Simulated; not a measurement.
Defect migration in wurtzite Al0.75Sc0.25N, ordered: N vacancy, charge state +3. The step: a nearby N atom hops onto the vacant site; the atom moves 2.90 Å along (0.00, 0.49, 0.43) of the unit cell; the moving atom starts with neighbours Al at 1.82, 2 Al at 1.93; Sc at 2.19 Å and ends with Al at 1.78, Al at 1.90; Sc at 2.04, Sc at 2.08 Å. DFT values are from the program (plane-wave PAW, 420 eV unless said) in a cell of 96 host sites, spin-restricted, static, with no finite-size correction. The host is a small ordered model of a random alloy. The charge state is imposed; whether it is stable for some Fermi level was not computed. Forms of the defect that were not tried may lie lower. The start lies 0.19 eV above the lowest site run (PBE). The order of the sites in energy changes with the mesh. For the PBE band: the saddle point's order was not checked.

```tsv
Level	Forward barrier (eV)	Cost of the band or of the saddle's single point
CHGNet universal potential (has no charge state), its own band	1.39	-
PBE, the Γ point alone, band relaxed	1.87	about 9 core-minutes (a rough figure)
PBE, a 2×2×2 k-point mesh shifted by half a step, same geometries	1.97	very roughly 2.3 core-minutes
r2SCAN at 500 eV, the Γ point alone, same geometries	(withheld)	roughly 50 core-seconds
```

Q: Fill in the missing entries.

A: 
- r2SCAN at 500 eV, the Γ point alone, same geometries, Forward barrier (eV): 2.07

The program is a code for electronic structure.
